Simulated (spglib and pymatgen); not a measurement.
Space group P2₁2₁2₁ (No. 19); a = 4.3335 Å, b = 6.9326 Å, c = 7.2969 Å, α = 90.00°, β = 90.00°, γ = 90.00°

```json
[
 {"atom": "Ag", "site": "4a", "symmetry": "1", "x": "0.4919", "y": "0.2261", "z": "0.1423"},
 {"atom": "Ag", "site": "4a", "symmetry": "1", "x": "0.1543", "y": "0.3881", "z": "0.4563"},
 {"atom": "S", "site": "4a", "symmetry": "1", "x": "0.1220", "y": "0.0037", "z": "0.3430"}
]
```

Question: Expand the sites to the full conventional cell.

Answer: 12 atoms, in fractional coordinates:

| atom | x | y | z |
|---|---|---|---|
| Ag | 0.0081 | 0.7739 | 0.6423 |
| Ag | 0.4919 | 0.2261 | 0.1423 |
| Ag | 0.5081 | 0.7261 | 0.3577 |
| Ag | 0.9919 | 0.2739 | 0.8577 |
| Ag | 0.1543 | 0.3881 | 0.4563 |
| Ag | 0.3457 | 0.6119 | 0.9563 |
| Ag | 0.6543 | 0.1119 | 0.5437 |
| Ag | 0.8457 | 0.8881 | 0.0437 |
| S | 0.1220 | 0.0037 | 0.3430 |
| S | 0.3780 | 0.9963 | 0.8430 |
| S | 0.6220 | 0.4963 | 0.6570 |
| S | 0.8780 | 0.5037 | 0.1570 |

Coordinates from mp-1095694 of the Materials Project (computed, not measured). By spglib and pymatgen, symprec 0.01 Å.
